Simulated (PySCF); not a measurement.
Gas-phase reaction: 2 SnF3 + 6 H + SnO2 → 3 SnH2F2 + O2

Energies from PySCF, thermal terms from the rigid-rotor harmonic-oscillator model, ideal gas at 1 bar. † marks an energy on the PBE0/def2-TZVP geometry and frequencies; other levels use their own. MP2 and CCSD(T) freeze the core. Open shells (unrestricted): SnF3 (multiplicity 2), H (multiplicity 2), O2 (multiplicity 3); the rest are closed-shell singlets. Sn: scalar-relativistic def2 core potential, no spin-orbit coupling. SnF3, SnO2, SnH2F2: computed as isolated molecules; such fragments, hydroxides, amides, oligomers or adducts are transient or little studied in the gas. MP2 isn't extrapolated to the basis-set limit. CCSD(T) isn't extrapolated to the basis-set limit. Warning, large T1 diagnostic: SnO2 (CCSD(T)/def2-SVP†, CCSD(T)/def2-TZVPP†).

| level | ΔH°(298 K), kJ |
|---|---|
| BLYP/def2-TZVP† | -1287 |
| CCSD(T)/def2-SVP† | -1423 |
| CCSD(T)/def2-TZVPP† | (withheld) |
| MP2/def2-TZVPP† | -1263 |
| PBE/def2-SVP | (withheld) |
| PBE/def2-TZVP† | -1278 |
| PBE0/def2-QZVP† | (withheld) |
| PBE0/def2-SVP† | -1440 |
| r2SCAN/def2-TZVP† | (withheld) |
| LDA/def2-TZVP† | -1459 |

Fill in the missing entries.


- CCSD(T)/def2-TZVPP†, ΔH°(298 K), kJ: -1395
- PBE/def2-SVP, ΔH°(298 K), kJ: -1335
- PBE0/def2-QZVP†, ΔH°(298 K), kJ: -1364
- r2SCAN/def2-TZVP†, ΔH°(298 K), kJ: -1355
